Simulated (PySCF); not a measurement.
CH5AlAsF, SMILES [CH3][Al]([F])[AsH2].

Geometry: B3LYP-D3(BJ)/def2-SVP. The structure was generated by enumeration; whether it is a known compound was not checked.

Level of theory: PySCF with TDA-PBE/def2-SVPD.

Vertical excitations. The molecule is in vacuum.

Computed excitation energies, oscillator strengths and character:
```json
[
 {"state": "S1", "energy (eV)": "4.77", "λ (nm)": "260", "f": "0.003", "main pairs": "HOMO→LUMO 89 %"},
 {"state": "S2", "energy (eV)": "5.27", "λ (nm)": "235", "f": "0.183", "main pairs": "HOMO→LUMO+1 80 %"},
 {"state": "S3", "energy (eV)": "5.67", "λ (nm)": "219", "f": "0.019", "main pairs": "HOMO→LUMO+2 95 %"},
 {"state": "S4", "energy (eV)": "5.99", "λ (nm)": "207", "f": "0.028", "main pairs": "HOMO−1→LUMO 76 %, HOMO→LUMO+3 20 %"},
 {"state": "S5", "energy (eV)": "6.33", "λ (nm)": "196", "f": "0.029", "main pairs": "HOMO−1→LUMO+1 81 %"},
 {"state": "S6", "energy (eV)": "6.49", "λ (nm)": "191", "f": "0.094", "main pairs": "HOMO→LUMO+3 45 %, HOMO→LUMO+5 20 %, HOMO−1→LUMO+1 14 %"},
 {"state": "S7", "energy (eV)": "6.74", "λ (nm)": "184", "f": "0.015", "main pairs": "HOMO→LUMO+4 76 %"},
 {"state": "S8", "energy (eV)": "7.03", "λ (nm)": "176", "f": "0.040", "main pairs": "HOMO−2→LUMO 90 %"},
 {"state": "S9", "energy (eV)": "7.06", "λ (nm)": "176", "f": "0.185", "main pairs": "HOMO→LUMO+5 33 %, HOMO−1→LUMO+2 18 %, HOMO−2→LUMO+1 11 %, HOMO→LUMO+3 9 %"},
 {"state": "S10", "energy (eV)": "7.25", "λ (nm)": "171", "f": "0.119", "main pairs": "HOMO−1→LUMO+2 35 %, HOMO−3→LUMO 27 %, HOMO→LUMO+5 19 %"},
 {"state": "T1", "energy (eV)": "4.18", "λ (nm)": "297", "f": "0", "main pairs": "HOMO→LUMO 94 %"},
 {"state": "T2", "energy (eV)": "4.70", "λ (nm)": "264", "f": "0", "main pairs": "HOMO→LUMO+1 94 %"},
 {"state": "T3", "energy (eV)": "5.25", "λ (nm)": "236", "f": "0", "main pairs": "HOMO→LUMO+2 97 %"},
 {"state": "T4", "energy (eV)": "5.57", "λ (nm)": "223", "f": "0", "main pairs": "HOMO−1→LUMO 92 %"}
]
```
Triplets are in the Tamm–Dancoff approximation.
